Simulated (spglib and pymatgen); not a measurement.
Nb₂CuO₆ structure problem

```cif
data_Cu4Nb8O24
_chemical_formula_sum 'Nb8 Cu4 O24'
_space_group_name_H-M_alt 'Pbcn'
_space_group_IT_number 60
_space_group_name_Hall '-P 2n 2ab'
_cell_length_a 14.35923
_cell_length_b 5.67929
_cell_length_c 5.24710
_cell_angle_alpha 90.000
_cell_angle_beta 90.000
_cell_angle_gamma 90.000
loop_
_space_group_symop_operation_xyz
  'x, y, z'
  '-x, -y, -z'
  '-x+1/2, -y+1/2, z+1/2'
  'x+1/2, y+1/2, -z+1/2'
  'x+1/2, -y+1/2, -z'
  '-x+1/2, y+1/2, z'
  '-x, y, -z+1/2'
  'x, -y, z+1/2'
loop_
_atom_site_label
_atom_site_type_symbol
_atom_site_symmetry_multiplicity
_atom_site_Wyckoff_symbol
_atom_site_fract_x
_atom_site_fract_y
_atom_site_fract_z
_atom_site_occupancy
Nb1 Nb 8 d 0.16012 0.31634 0.20196 1
Cu1 Cu 4 c 0.00000 0.17095 0.75000 1
O1 O 8 d 0.25998 0.13376 0.02876 1
O2 O 8 d 0.08544 0.08592 0.32682 1
O3 O 8 d 0.59213 0.10039 0.11529 1
```

**Question.** With the formal charges Nb +5, Cu +2, O -2, give the electrostatic site potentials and the Ewald energy per formula unit.

**Answer.** Ewald energy -428.49 eV per Nb2CuO6 (-41343 kJ/mol). Potentials: Nb (8d) -49.50 V, Cu (4c) -30.88 V, O (8d at 0.260, 0.134, 0.029) 29.42 V, O (8d at 0.085, 0.086, 0.327) 21.22 V, O (8d at 0.592, 0.100, 0.115) 24.42 V (zero of potential: the cell average). This is the point-charge term alone, without repulsion, polarisation or covalency.

Structure: Materials Project mp-4643, relaxed with DFT. By spglib and pymatgen, symprec 0.01 Å.
